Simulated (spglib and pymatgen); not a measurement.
# RhI$_{3}$ in C2/m

Space group C2/m (No. 12); a = 6.8663 Å, b = 11.8926 Å, c = 7.1085 Å, α = γ = 90.00°, β = 107.15°

```json
[
 {"atom": "Rh", "site": "4g", "symmetry": "2", "x": "0.0000", "y": "0.1666", "z": "0.0000"},
 {"atom": "I", "site": "8j", "symmetry": "1", "x": "0.2458", "y": "0.3216", "z": "0.2220"},
 {"atom": "I", "site": "4i", "symmetry": "m", "x": "0.2118", "y": "0.0000", "z": "0.2228"}
]
```

Question: Expand the sites to the full conventional cell.

Answer: 16 atoms, in fractional coordinates:

```csv
atom,x,y,z
Rh,0.0000,0.1667,0.0000
Rh,0.0000,0.8333,0.0000
Rh,0.5000,0.3333,0.0000
Rh,0.5000,0.6667,0.0000
I,0.2458,0.3216,0.2220
I,0.2458,0.6784,0.2220
I,0.2542,0.1784,0.7780
I,0.2542,0.8216,0.7780
I,0.7458,0.1784,0.2220
I,0.7458,0.8216,0.2220
I,0.7542,0.3216,0.7780
I,0.7542,0.6784,0.7780
I,0.2118,0.0000,0.2228
I,0.2882,0.5000,0.7772
I,0.7118,0.5000,0.2228
I,0.7882,0.0000,0.7772
```

Coordinates from mp-1206891 of the Materials Project (computed, not measured). (spglib and pymatgen; tolerance 0.01 Å.)
